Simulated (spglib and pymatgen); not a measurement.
## Na₆P₂H₂O₉: one structure

This cell was written in a non-standard basis with a shifted origin.

```
CELL_PARAMETERS angstrom
      3.85189     1.72425     3.65594
     -0.90577    -0.27035     5.50295
      6.81144   -15.08730     9.38057
ATOMIC_POSITIONS crystal
  H  0.83074 0.73705 0.17390
  H  0.53514 0.53265 0.67390
  H  0.69974 0.74405 0.62710
  H  0.99534 0.94845 0.12710
  Na 0.86174 0.04515 0.99760
  Na 0.11324 0.07775 0.35250
  Na 0.66694 0.73995 0.49760
  Na 0.47604 0.84455 0.94850
  Na 0.86354 0.74115 0.30340
  Na 0.41724 0.40335 0.44850
  Na 0.94764 0.97325 0.68520
  Na 0.24784 0.34285 0.61580
  Na 0.05444 0.63655 0.85250
  Na 0.66874 0.43595 0.80340
  Na 0.58284 0.50785 0.11580
  Na 0.28264 0.13825 0.18520
  O  0.10084 0.14405 0.86480
  O  0.13694 0.79235 0.49380
  O  0.28654 0.02855 0.07540
  O  0.63304 0.11185 0.36480
  O  0.27184 0.94715 0.75150
  O  0.20764 0.08495 0.54950
  O  0.80234 0.39415 0.22560
  O  0.39354 0.68875 0.30720
  O  0.80604 0.94975 0.15050
  O  0.89744 0.36925 0.43620
  O  0.91034 0.51895 0.99380
  O  0.72444 0.53135 0.65050
  O  0.72814 0.08695 0.57540
  O  0.42964 0.33705 0.93620
  O  0.32284 0.39615 0.25150
  O  0.62014 0.96215 0.80720
  O  0.25864 0.53395 0.04950
  O  0.24394 0.45255 0.72560
  P  0.22134 0.35685 0.01370
  P  0.53574 0.39765 0.28730
  P  0.99474 0.08345 0.51370
  P  0.30914 0.12425 0.78730
```

Q: Reduce this cell to its standard setting and name the space group.

A: Monoclinic, point group 2/m, Pearson symbol mS76; the primitive cell holds 38 atoms. Sites, in one of the equivalent choices of origin:

Space group C2/c (No. 15); a = 9.730 Å, b = 5.480 Å, c = 17.150 Å, α = 90.00°, β = 102.71°, γ = 90.00°

| atom | site | symmetry | x | y | z |
|---|---|---|---|---|---|
| Na | 8f | 1 | 0.3186 | 0.0294 | 0.0480 |
| Na | 8f | 1 | 0.0009 | 0.0974 | 0.0971 |
| Na | 8f | 1 | 0.3499 | 0.1675 | 0.2153 |
| H | 8f | 1 | 0.0823 | 0.1478 | 0.2734 |
| P | 8f | 1 | 0.3428 | 0.1133 | 0.3868 |
| O | 4e | 2 | 0.0000 | 0.0408 | 0.2500 |
| O | 8f | 1 | 0.1017 | 0.2339 | 0.5357 |
| O | 8f | 1 | 0.0321 | 0.5255 | 0.1490 |
| O | 8f | 1 | 0.2421 | 0.2792 | 0.3251 |
| O | 8f | 1 | 0.2416 | 0.3867 | 0.0933 |

Structure: Materials Project mp-722834, relaxed with DFT. Worked out with spglib and pymatgen to 0.01 Å.
